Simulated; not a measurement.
# Boron (R-3m, 12 atoms a cell): converging the G0W0 gap

How do accuracy and time trade against each other in G0W0 on Boron (R-3m, 12 atoms a cell)?

Program: an electronic-structure code. Level of theory: G0W0 on LDA, plane waves, PAW. Results are calculated unless marked as measured.

**1. The structure**

The structure is trigonal, space group R-3m (No. 166). The conventional cell has a = 4.918 Å, b = 4.918 Å, c = 12.581 Å, α = 90.00°, β = 90.00°, γ = 120.00°. Nearest to B lie 6 B at 1.67 to 1.81 Å. B has 5 B at 1.79 to 1.81 Å nearest.

The cell and positions come from the Crystallography Open Database and are kept as given unless a step says otherwise. The default PAW set here is soft_2. Its files were made with PBE.

**2. 92 empty bands, screening to 60 eV**

G0W0 replaces the xc potential by the self-energy, built once from these orbitals. Only a window of levels is corrected, while the sums run over the empty bands that the input names.

input.yaml reads:

```yaml
crystal:
  lattice:
    - [2.45895, 1.4196754444, 4.1935]
    - [-2.45895, 1.4196754444, 4.1935]
    - [0.0, -2.8393508888, 4.1935]
  atoms:
    - { symbol: B, position: [0.01019, 0.65361, 0.01019] }
    - { symbol: B, position: [0.01019, 0.01019, 0.65361] }
    - { symbol: B, position: [0.65361, 0.01019, 0.01019] }
    - { symbol: B, position: [0.98981, 0.34639, 0.98981] }
    - { symbol: B, position: [0.34639, 0.98981, 0.98981] }
    - { symbol: B, position: [0.98981, 0.98981, 0.34639] }
    - { symbol: B, position: [0.22118, 0.6306, 0.22118] }
    - { symbol: B, position: [0.22118, 0.22118, 0.6306] }
    - { symbol: B, position: [0.6306, 0.22118, 0.22118] }
    - { symbol: B, position: [0.77882, 0.3694, 0.77882] }
    - { symbol: B, position: [0.3694, 0.77882, 0.77882] }
    - { symbol: B, position: [0.77882, 0.77882, 0.3694] }
kpoints:
  mp_grid: { grid: [4, 4, 4] }
hamiltonian:
  xc: lda
scf:
  occupations: { method: fixed }
gw:
  n_empty_bands: 92
  ecut_chi: 60
  qp_bands: [v4, c4]
  qp_kpoints: band_edges
  screening: { model: contour_deformation }
```

On the command line:

```bash
dft run input.yaml --threads 3 --pin off --max-ram 64512MiB --backend cuda --events-out ev --progress --plain --runs-dir out --devices 1 --max-vram 24GiB  # rebuilt from the run's record
```

Numbers of over 12 decimals in the logs are rounded to 6 here.

The log of the run:

```text
GPUs: using 1 of 1 available (devices: 1).
Engine: dft, x86_64-unknown-linux-gnu
Pseudopotentials: kind: paw
Pseudopotential: B, paw, valence charge 3, recommended cutoff 420 eV (normal), B.paw
Functional definition: SPW92
  exchange = slater_x
  correlation = pw_c
device memory: the entry about to start is reckoned to put 0.9 GiB on a device that reports 62.9 GiB free (of which the cap on the GPU budget leaves the run 24.0 GiB)
GPU FFT provider: cuFFT
GPU libraries: cuBLAS 13.8.2, cuFFT 12.4.0, cuSOLVER 12.3.4
Crystal: 12 atoms, lattice volume = 87.835 Å³
Basis set: ecut = 420 eV, 1731 PW (Γ)
Bands: 30, of which v1, the nominal top of the filled ones, is band 18 counted from 1 (17 counted from 0)
Symmetry: 12 space group operations
Space group: R-3m (ITA 166), of the structure as read, at distance tolerance 4.4e-5 Å
k-points: 13 of 64
Non-local potential: B, projectors of the file, l = 0: 2, l = 1: 2, l = 2: 1
PAW form: soft (Blöchl's): semilocal exchange-correlation on the pseudo side does not see the compensation charge
PAW frozen core: B, regenerated for the run's functional, and the local potential with it (the file was generated under x = pbe(κ = 0.804, μ = 0.219515), c = pbe(β = 0.066725))
PAW one-centre angular grid: B, 110 points (default); XC on 64 Gauss nodes
Initial density: superposition of atomic densities (neutral atoms: chi_scale 0, normalization atom), corrected by the library's trained network
Initial wavefunctions: pseudopotential atomic-orbital guess
GPU buffer pool allocated for 46656 grid points (all kernels)
GPU transforms: local potential and band sums: pruned to the plane-wave sphere, on 36×36×36
Functional: x = slater, c = lda
SCF iter   1: F=—  HF=-1797.153366 eV  |F-HF|=—  |Δ(HF+E_count)|=         —  Δρ=7.59e-3  dr2=4.11e-2  ethr=1.77e-3  ⟨swp⟩=4.2  Hψ=1815  notcnv=0  defer=125
preconditioner: auto → none  [insulator: Δε(μ)=1.525 eV  Ē_g=12.215 eV  n_scr=14 (ndim 8)  ℏωp=23.8 eV  f_vac=0.000  ε∞_Penn≈4.8]
SCF iter   2: F=—  HF=-1797.137417 eV  |F-HF|=—  |Δ(HF+E_count)|=   1.59e-2  Δρ=3.27e-3  dr2=5.12e-3  ethr=1.14e-4  ⟨swp⟩=2.2  Hψ=723  notcnv=0  defer=127
SCF iter   3: F=—  HF=-1797.135761 eV  |F-HF|=—  |Δ(HF+E_count)|=   1.66e-3  Δρ=8.38e-4  dr2=8.42e-4  ethr=1.42e-5  ⟨swp⟩=2.0  Hψ=572  notcnv=0  defer=127
SCF iter   4: F=—  HF=-1797.135512 eV  |F-HF|=—  |Δ(HF+E_count)|=   2.49e-4  Δρ=3.17e-4  dr2=6.37e-5  ethr=2.34e-6  ⟨swp⟩=2.0  Hψ=524  notcnv=0  defer=127
SCF iter   5: F=—  HF=-1797.135498 eV  |F-HF|=—  |Δ(HF+E_count)|=   1.41e-5  Δρ=8.87e-5  dr2=7.24e-6  ethr=1.77e-7  ⟨swp⟩=2.0  Hψ=544  notcnv=0  defer=122
SCF iter   6: F=-1797.135496 eV  HF=-1797.135496 eV  |F-HF|=1.09e-8  |Δ(HF+E_count)|=   2.02e-6  Δρ=1.24e-5  dr2=6.35e-8  ethr=2.78e-10  ⟨swp⟩=9.5  Hψ=2079  notcnv=0
SCF 1 converged in 6 iterations: F = -1797.135496 eV  dr2 = 6.35e-8
  greatest PAW one-centre occupation: 0.540 electrons in one spin orbital (limit 2), on the B atom at site 5 (counted from 0), in its partial waves of l = 0
device memory: the entry about to start is reckoned to put 1.0 GiB (of the 1.1 GiB reckoned in all, the device holds 0.1 GiB already) on a device that reports 62.8 GiB free (of which the cap on the GPU budget leaves the run 23.9 GiB)
NSCF: frozen V_eff on 13 k-points, pencils in batches of 32, up to order 120
the band table was solved once the SCF had ended and its energy, with any forces and stress, was formed, with the checks that follow a solve (1645 applications of the Hamiltonian). They found nothing against the state; the energy, forces and stress were not computed again (output.eigenvalues in the input reference)
device memory: the entry about to start is reckoned to put 3.6 GiB on a device that reports 62.9 GiB free (of which the cap on the GPU budget leaves the run 24.0 GiB)
NSCF: frozen V_eff on 13 k-points
G₀W₀ screening: q 1/13
[... further progress lines ...]
device memory: the entry about to start is reckoned to put 0.4 GiB on a device that reports 62.8 GiB free (of which the cap on the GPU budget leaves the run 24.0 GiB)
NSCF: frozen V_eff on 1 k-points
device memory: the entry about to start is reckoned to put 0.4 GiB on a device that reports 62.8 GiB free (of which the cap on the GPU budget leaves the run 24.0 GiB)
NSCF: frozen V_eff on 1 k-points
device memory: the entry about to start is reckoned to put 0.4 GiB on a device that reports 62.8 GiB free (of which the cap on the GPU budget leaves the run 24.0 GiB)
NSCF: frozen V_eff on 1 k-points
SCF converged after 6 iterations
Free energy (F): -1797.135496 eV
Harris-Foulkes:  -1797.135496 eV  (|F-HF|=1.09e-8)
Internal energy: -1797.135496 eV  (E = F + TS)
E sigma→0 (E₀):  -1797.135496 eV
Fermi energy:    8.727306 eV
--- Per-component energies (eV) ---
  E_band       = 84.803081
  E_kinetic    = 597.276445
  E_local      = -378.006900  (includes V_loc(G=0)·N_el)
  E_nonlocal   = 141.697945
  E_hartree    = 110.774415
  E_xc         = -386.400430
  E_vxc        = -460.099319  (∫ρ·V_xc dr)
  E_paw        = -871.048911  (= ΣΔE_a)
  E_vpaw       = -37.614765  (= ΣTr[D̂ρ^β])
  E_aug_tail   = -0.000041  (compensation charges beyond the density's cutoff)
  E_ewald      = -1011.978030
  E_core_change = 0.550011  (= ΣΔE_core)
  E_smearing   = -0.000000  (= −TS)
  E_closure    = -0.000000  (closes the sum)
  Σ components = -1797.135496   (vs F -1797.135496, Δ=0.00e0)
--- Band table (eV; the first three rows and the last of 13) ---
  k-point 0: bands = [... 14 lower, 7.3697, 7.9092, 7.9092, 8.3727, 10.1695, 13.1976, 13.1976, 13.4095, ... 8 higher]
  k-point 1: bands = [... 14 lower, 6.5174, 6.6443, 7.2164, 8.0848, 10.7135, 12.0085, 12.5919, 13.5981, ... 8 higher]
  k-point 2: bands = [... 14 lower, 6.0927, 6.8429, 7.0622, 8.1541, 10.6544, 11.9449, 12.3071, 13.5767, ... 8 higher]
  k-point 12: bands = [... 14 lower, 5.8067, 6.9004, 6.9004, 8.7273, 11.3281, 11.4827, 11.4827, 13.5849, ... 8 higher]
--- G₀W₀: contour deformation, 6 samples at zero and on the imaginary axis and 2 off it, 64 q-points, 92 empty bands' worth ---
  eigenvalues of the whole cell's RPA ε∞ on this k-mesh (on a slab, of 1 + 4πα/V) = 7.6334, 10.5299, 10.5299; static W/v taken at q = 0 is 0.104976
  gw.qp_kpoints: band_edges: 13 of 13 stored k-points solved, in 1 pass; an edge of the gap read off the rows below is read off those points alone
    ik  band        ε_KS         Σx   Σc(E_QP)       V_xc       Z   E_QP_lin       E_QP  E_QP is
     0    15      7.3697   -15.1656     1.8732   -13.4786  0.7890     7.5557     7.5560  root
     0    16      7.9092   -17.1281     2.7320   -14.5672  0.7823     8.0800     8.0804  root
     0    17      7.9092   -17.1281     2.7320   -14.5672  0.7823     8.0800     8.0804  root
     0    18      8.3727   -15.4807     1.4964   -14.4503  0.7965     8.8374     8.8387  root
     0    19     10.1695    -8.1854    -3.2677   -12.2361  0.8093    10.9567    10.9525  root
     0    20     13.1976    -7.3112    -5.2214   -13.6606  0.7668    14.3425    14.3256  root
     0    21     13.1976    -7.3112    -5.2214   -13.6606  0.7668    14.3425    14.3256  root
     0    22     13.4095    -8.2713    -4.5561   -14.0327  0.7776    14.6166    14.6148  root
     1    15      6.5174   -17.1659     2.9918   -14.1963  0.7700     6.5396     6.5396  root
     1    16      6.6443   -16.2407     2.2336   -14.2593  0.7824     6.8958     6.8964  root
     1    17      7.2164   -16.4750     2.4920   -14.1642  0.7826     7.3973     7.3976  root
     1    18      8.0848   -16.9939     2.5923   -14.6161  0.7849     8.2989     8.2993  root
     1    19     10.7135    -7.7711    -3.8336   -12.4672  0.8004    11.5825    11.5760  root
     1    20     12.0085    -8.1419    -4.0888   -13.2466  0.7957    13.0372    13.0244  root
     1    21     12.5919    -7.9674    -4.6272   -13.6989  0.7821    13.7147    13.6961  root
     1    22     13.5981    -7.5144    -5.1430   -13.7604  0.7669    14.7148    14.7011  root
     2    15      6.0927   -15.6604     2.1960   -13.5979  0.7811     6.2261     6.2263  root
     2    16      6.8429   -16.5434     2.5966   -14.1078  0.7784     7.0037     7.0040  root
     2    17      7.0622   -15.6609     2.0178   -13.9346  0.7876     7.3531     7.3538  root
     2    18      8.1541   -17.1838     2.6677   -14.7105  0.7841     8.3481     8.3484  root
     2    19     10.6544    -9.0055    -3.4921   -13.4339  0.7975    11.5979    11.5906  root
     2    20     11.9449    -8.0934    -4.6250   -13.6750  0.7845    12.9130    12.9014  root
     2    21     12.3071    -7.7224    -4.3924   -13.1742  0.7906    13.3809    13.3665  root
     2    22     13.5767    -8.1220    -4.5449   -13.6419  0.7887    14.5598    14.5517  root
[...]
12    15      5.8067   -15.8752     2.4496   -13.5745  0.7767     5.9553     5.9556  root
    12    16      6.9004   -15.5026     1.9874   -13.7728  0.7875     7.1573     7.1579  root
    12    17      6.9004   -15.5026     1.9874   -13.7728  0.7875     7.1573     7.1579  root
    12    18      8.7273   -15.3788     1.3151   -14.5712  0.7986     9.2334     9.2348  root
    12    19     11.3281    -7.9198    -3.9292   -12.8423  0.7975    12.3310    12.3214  root
    12    20     11.4827    -8.5331    -3.8691   -13.4479  0.7962    12.5396    12.5283  root
    12    21     11.4827    -8.5331    -3.8691   -13.4479  0.7962    12.5396    12.5283  root
    12    22     13.5849    -7.3755    -5.4564   -13.9338  0.7571    14.6977    14.6867  root
```

Wall time 4 s (1 × NVIDIA H100 80GB HBM3 (shared by 3 runs) with 3 threads of AMD EPYC 7R13 (Zen 3), shared host); peak memory 1.1 GiB; 5.9 s of CPU time.

In the SCF lines HF is the Harris–Foulkes energy and dr2 the Hartree energy of the density residual, in eV; the loop may stop once dr2 is under the threshold and the program's other checks hold. Hψ counts applications of the Hamiltonian.

This step gave:

| Property | Result |
| --- | --- |
| bands summed | 110 |
| RPA ε∞ on this mesh (eigenvalues) | 7.633, 10.53, 10.53 |
| plane waves in the screening matrix | 101 |
| q-points in the mesh | 64 |
| G0W0 gap on the mesh | 1.718 eV |
| k of the valence top | -0.5, -0.5, -0.5 |
| k of the conduction bottom | 0, 0, 0 |
| starting gap on the mesh | 1.442 eV |
| Z at the valence top | 0.7986 |
| Z at the conduction bottom | 0.8093 |
| least direct G0W0 gap on the computed points | 2.114 eV |

The gap on the mesh goes from 1.44 eV to 1.72 eV, a correction of +0.28 eV. Between the two edge states, bare exchange in place of the xc potential would open the gap by 4.86 eV, and correlation takes back 4.58 eV.

**3. 262 empty bands, screening to 120 eV**

Bands and screening cutoff are moved together, since each hides the error of the other.

Edit input.yaml of step 2 so:

```diff
@@ -25,4 +25,4 @@
 gw:
-  n_empty_bands: 92
-  ecut_chi: 60
+  n_empty_bands: 262
+  ecut_chi: 120
   qp_bands: [v4, c4]
```

The log of the run:

```text
GPUs: using 1 of 1 available (devices: 1).
[...]
GPU FFT provider: cuFFT
GPU libraries: cuBLAS 13.8.2, cuFFT 12.4.0, cuSOLVER 12.3.4
Crystal: 12 atoms, lattice volume = 87.835 Å³
Basis set: ecut = 420 eV, 1731 PW (Γ)
Bands: 30, of which v1, the nominal top of the filled ones, is band 18 counted from 1 (17 counted from 0)
Symmetry: 12 space group operations
[...]
k-points: 13 of 64
[...]
GPU buffer pool allocated for 46656 grid points (all kernels)
[...]
SCF iter   1: F=—  HF=-1797.153366 eV  |F-HF|=—  |Δ(HF+E_count)|=         —  Δρ=7.59e-3  dr2=4.11e-2  ethr=1.77e-3  ⟨swp⟩=4.2  Hψ=1815  notcnv=0  defer=125
[...]
SCF iter   6: F=-1797.135496 eV  HF=-1797.135496 eV  |F-HF|=1.09e-8  |Δ(HF+E_count)|=   2.02e-6  Δρ=1.24e-5  dr2=6.35e-8  ethr=2.78e-10  ⟨swp⟩=9.5  Hψ=2079  notcnv=0
SCF 1 converged in 6 iterations: F = -1797.135496 eV  dr2 = 6.35e-8
[...]
NSCF: frozen V_eff on 13 k-points, pencils in batches of 32, up to order 120
[...]
NSCF: frozen V_eff on 13 k-points
G₀W₀ screening: q 1/13
[... further progress lines ...]
[...]
SCF converged after 6 iterations
Free energy (F): -1797.135496 eV
[...]
Internal energy: -1797.135496 eV  (E = F + TS)
E sigma→0 (E₀):  -1797.135496 eV
Fermi energy:    8.727306 eV
[...]
--- Band table (eV; the first three rows and the last of 13) ---
  k-point 0: bands = [... 14 lower, 7.3697, 7.9092, 7.9092, 8.3727, 10.1695, 13.1976, 13.1976, 13.4095, ... 8 higher]
  k-point 1: bands = [... 14 lower, 6.5174, 6.6443, 7.2164, 8.0848, 10.7135, 12.0085, 12.5919, 13.5981, ... 8 higher]
  k-point 2: bands = [... 14 lower, 6.0927, 6.8429, 7.0622, 8.1541, 10.6544, 11.9449, 12.3071, 13.5767, ... 8 higher]
  k-point 12: bands = [... 14 lower, 5.8067, 6.9004, 6.9004, 8.7273, 11.3281, 11.4827, 11.4827, 13.5849, ... 8 higher]
[...]
0    15      7.3697   -15.1656     1.4202   -13.4786  0.7837     7.1023     7.1029  root
     0    16      7.9092   -17.1281     2.2195   -14.5672  0.7766     7.5666     7.5678  root
     0    17      7.9092   -17.1281     2.2195   -14.5672  0.7766     7.5666     7.5678  root
     0    18      8.3727   -15.4807     0.9726   -14.4503  0.7905     8.3148     8.3148  root
     0    19     10.1695    -8.1854    -3.6572   -12.2361  0.8050    10.5640    10.5630  root
     0    20     13.1976    -7.3112    -5.6762   -13.6606  0.7611    13.8791    13.8708  root
     0    21     13.1976    -7.3112    -5.6762   -13.6606  0.7611    13.8791    13.8708  root
     0    22     13.4095    -8.2713    -5.0729   -14.0327  0.7720    14.0988    14.0980  root
[...]
12    19     11.3281    -7.9198    -4.3471   -12.8423  0.7926    11.9066    11.9036  root
    12    20     11.4827    -8.5331    -4.3250   -13.4479  0.7909    12.0758    12.0725  root
    12    21     11.4827    -8.5331    -4.3250   -13.4479  0.7909    12.0758    12.0725  root
    12    22     13.5849    -7.3755    -5.9277   -13.9338  0.7508    14.2220    14.2156  root
```

Wall time 6.3 s (1 × NVIDIA H100 80GB HBM3 (shared by 3 runs) with 3 threads); peak memory 1.3 GiB.

This step gave:

```yaml
bands_summed: 280
rpa_eps_infinity_on_this_mesh_eigenvalues: 7.476, 10.27, 10.27
plane_waves_in_the_screening_matrix: 271
q_points_in_the_mesh: 64
g0w0_gap_on_the_mesh: 1.868 eV
k_of_the_valence_top: -0.5, -0.5, -0.5
k_of_the_conduction_bottom: 0, 0, 0
starting_gap_on_the_mesh: 1.442 eV
z_at_the_valence_top: 0.7924
z_at_the_conduction_bottom: 0.8050
least_direct_g0w0_gap_on_the_computed_points: 2.248 eV
```

Against the run with 4×4×4 mesh, 92 empty bands, screening to 60 eV, the gap moves by +0.15 eV.

**4. 564 empty bands, screening to 200 eV**

Edit input.yaml of step 3 so:

```diff
@@ -25,4 +25,4 @@
 gw:
-  n_empty_bands: 262
-  ecut_chi: 120
+  n_empty_bands: 564
+  ecut_chi: 200.0
   qp_bands: [v4, c4]
```

The log of the run:

```text
GPUs: using 1 of 1 available (devices: 1).
[...]
GPU FFT provider: cuFFT
GPU libraries: cuBLAS 13.8.2, cuFFT 12.4.0, cuSOLVER 12.3.4
Crystal: 12 atoms, lattice volume = 87.835 Å³
Basis set: ecut = 420 eV, 1731 PW (Γ)
Bands: 30, of which v1, the nominal top of the filled ones, is band 18 counted from 1 (17 counted from 0)
Symmetry: 12 space group operations
[...]
k-points: 13 of 64
[...]
0    22     13.4095    -8.2713    -5.2588   -14.0327  0.7717    13.9126    13.9121  root
[...]
12    19     11.3281    -7.9198    -4.4964   -12.8423  0.7917    11.7559    11.7543  root
    12    20     11.4827    -8.5331    -4.4884   -13.4479  0.7899    11.9107    11.9091  root
    12    21     11.4827    -8.5331    -4.4884   -13.4479  0.7899    11.9107    11.9091  root
    12    22     13.5849    -7.3755    -6.0868   -13.9338  0.7500    14.0603    14.0565  root
[key lines of the parts left out:]
SCF converged after 6 iterations
Free energy (F): -1797.135496 eV
Fermi energy:    8.727306 eV
```

It took 19 s on 1 × NVIDIA H100 80GB HBM3 (shared by 3 runs) with 3 threads; peak memory 2 GiB; 34 s of CPU time.

Numbers from this step:

```yaml
bands_summed: 582
rpa_eps_infinity_on_this_mesh_eigenvalues: 7.469, 10.25, 10.25
plane_waves_in_the_screening_matrix: 549
g0w0_gap_on_the_mesh: 1.932 eV
k_of_the_valence_top: -0.5, -0.5, -0.5
k_of_the_conduction_bottom: 0, 0, 0
starting_gap_on_the_mesh: 1.442 eV
least_direct_g0w0_gap_on_the_computed_points: 2.307 eV
```

Against the run with 4×4×4 mesh, 262 empty bands, screening to 120 eV, the gap moves by +0.06 eV.

[end of part 1 of 2]

[Paths, hosts, dates, memory and timing lines, banners, echoed tables and standing remarks are left out of the program output.]

[Logs are printed without paths, hosts, clocks, repeated set-up lines and the standing remarks that a program may print on its own settings, such as how far it seeks lower states.]

[Runs of the session that timed out or met a known fault of the program may be left out.]

[Cells called generated may have been cut or substituted from an entry of the Crystallography Open Database or the Materials Project.]

[Hosts, paths, dates, database ids (printed as entryN), source tags and the programs' standing remarks are cut or masked in the printed files.]
